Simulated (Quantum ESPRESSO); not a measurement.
CsInF$_{3}$, space group Fm-3m (No. 225):

```yaml
crystal:
  lattice:
    - [0.00000, 4.69285, 4.69285]
    - [4.69285, 0.00000, 4.69285]
    - [4.69285, 4.69285, 0.00000]
  atoms:
    - { symbol: Cs, position: [0.25000, 0.25000, 0.25000] }
    - { symbol: Cs, position: [0.75000, 0.75000, 0.75000] }
    - { symbol: In, position: [0.50000, 0.50000, 0.50000] }
    - { symbol: In, position: [0.00000, 0.00000, 0.00000] }
    - { symbol: F, position: [0.22296, 0.22296, 0.77704] }
    - { symbol: F, position: [0.77704, 0.77704, 0.22296] }
    - { symbol: F, position: [0.77704, 0.22296, 0.22296] }
    - { symbol: F, position: [0.22296, 0.77704, 0.77704] }
    - { symbol: F, position: [0.22296, 0.77704, 0.22296] }
    - { symbol: F, position: [0.77704, 0.22296, 0.77704] }
```
Geometry: a computed entry of the Materials Project; it was not checked against measured cells. It is CsInF3 in Fm-3m; whether this form has been observed was not checked. Stability against distortions was not tested. Forces on the atoms reach 0.17 eV/Å at this level.

```
site  Wyckoff letter  site symmetry
----  --------------  -------------
Cs                 c           -43m
In1                b           m-3m
In2                a           m-3m
F                  e            4mm
```

Cores are frozen. Against all-electron runs on small test molecules, this scheme's |Vzz| missed by −6 to +4 % (−29 % in KF) on F.

Problem. Where does symmetry force the field gradient to vanish or to be axial, and what does PBE PAW (JTH datasets; density from pw.x of a modified build of Quantum ESPRESSO, gradients reconstructed from it by a script) give?

Solution. 
| site | by symmetry | Vzz (a.u.) | η_Q |
|---|---|---|---|
| Cs | vanishes (cubic site) | 0 | – |
| In1 | vanishes (cubic site) | 0 | – |
| In2 | vanishes (cubic site) | 0 | – |
| F | axial, η = 0 (an axis of order 3 or more) | 0.860 | 0.00 |
